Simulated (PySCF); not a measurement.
Gas-phase reaction: 2 Al(CH3)2F + 2 CHF2 + 2 C3H5 (allyl) ⇌ Al2F6 + 6 C2H4

Computed with PySCF and rigid-rotor harmonic-oscillator thermochemistry at 1 bar. † marks an energy on the PBE0/def2-TZVP geometry and frequencies; other levels use their own. MP2 and CCSD(T) freeze the core. 6-31G* has spherical d functions here. Open shells (unrestricted): CHF2 (multiplicity 2), C3H5 (allyl) (multiplicity 2); the rest are closed-shell singlets. B3LYP is the form with VWN-RPA correlation. Al(CH3)2F, CHF2: computed as isolated molecules; such fragments, hydroxides, amides, oligomers or adducts are transient or little studied in the gas. MP2 isn't extrapolated to the basis-set limit. CCSD(T) isn't extrapolated to the basis-set limit. Warning, spin contamination: C3H5 (allyl) (CCSD(T)/def2-SVP†, HF/6-31G*, HF/def2-TZVP†, MP2/def2-TZVPP†).

```csv
level,"ΔH°(298 K), kJ"
B3LYP/def2-TZVP†,?
BLYP/def2-TZVP†,-1142
CCSD(T)/def2-SVP†,-1215
HF/6-31G*,-1015
HF/def2-TZVP†,?
MP2/def2-TZVPP†,-1283
PBE/def2-SVP,?
PBE0/def2-SVP†,-1015
PBE0/def2-TZVP,?
r2SCAN/def2-TZVP†,-1064
```

Task: Complete the blanks.

Result: 
- B3LYP/def2-TZVP†, ΔH°(298 K), kJ: -1145
- HF/def2-TZVP†, ΔH°(298 K), kJ: -1030
- PBE/def2-SVP, ΔH°(298 K), kJ: -1023
- PBE0/def2-TZVP, ΔH°(298 K), kJ: -1054
